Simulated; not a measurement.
## Formation energies oxides

Each is the energy of the compound less that of its elements in their usual solids (graphite, black P, α-B, solid Br, I and Hg) or diatomic gases, per atom. Values in eV/atom.

Computed with an electronic-structure code (plane waves, PAW), the program's default PAW set, cutoff 420 eV, 500 eV for r2SCAN. The structures are at rest with PBE; other levels are single points on them. HSE06 runs on coarser k-point meshes, mended by the PBE difference between the two meshes. Some cells are metallic or hold partly filled levels, where a hybrid on a coarse mesh is less sure. Neutral cells; Fermi-Dirac smearing of at most 0.10 eV in the solids, energies taken to zero width. The lattices are those relaxed with PBE, so at other levels the solids can be strained, which adds to the spread. Larger cells are relaxed from a start prepared with the learned potential CHGNet, on a coarser mesh till forces fall under 0.03 eV/Å, which some starts already meet. A dispersion term (D3(BJ), or D4 for r2SCAN) was computed beside these levels and is taken off wherever the name lacks it. The PAW files were made for PBE and serve at the other functionals too. Space groups of crystals are read within 0.01 Å. No zero-point or thermal terms. The structures are the rest points that the relaxations reached, not proven lowest. Spin-orbit coupling is left out. The d electrons get no Hubbard U. Spin states are those reached from the starting moments, not proven ground states. Cu2OF2 (I4₁/amd); parallel moments †: The state moves with the level: Cu2OF2 (I4₁/amd) is free of partly filled levels with r2SCAN but metallic or partly filled with PBE. Cu2OF2 (I4₁/amd); parallel moments †: The state moves with the level: Cu2OF2 (I4₁/amd) is free of partly filled levels with HSE06 but metallic or partly filled with PBE. CsO2 (I4/mmm); parallel moments †: The state moves with the level: CsO2 (I4/mmm) is free of partly filled levels with HSE06 but metallic or partly filled with PBE. For some rows: where moments are parallel, another order may lie lower. † marks rows with a model cell or a structure that isn't matched here to a measured phase.

```
system                                  PBE  r2SCAN  HSE06  PBEsol   RPBE
------------------------------------  -----  ------  -----  ------  -----
Ti2O3 (corundum); no spin             -2.89   -3.17  -3.00   -3.00  -2.70
Ca4IrO6 (R-3c); parallel moments †    -2.35   -2.59  -2.39   -2.44      …
Ta2O5 (Pmmn) †                        -2.84   -3.07  -2.94   -2.88      …
Sr2CrO4 (I4/mmm); parallel moments †  -2.52   -2.81  -2.57   -2.62  -2.33
Cu2OF2 (I4₁/amd); parallel moments †  -1.10   -1.33  -1.39   -1.05  -1.06
CsO2 (I4/mmm); parallel moments †     -0.87   -0.95  -0.84   -0.90  -0.76
```

**Question.** Fill in the missing entries.

**Answer.** 
- Ca4IrO6 (R-3c); parallel moments †, RPBE: -2.16
- Ta2O5 (Pmmn) †, RPBE: -2.69

The program is a quantum-chemistry and plane-wave code.
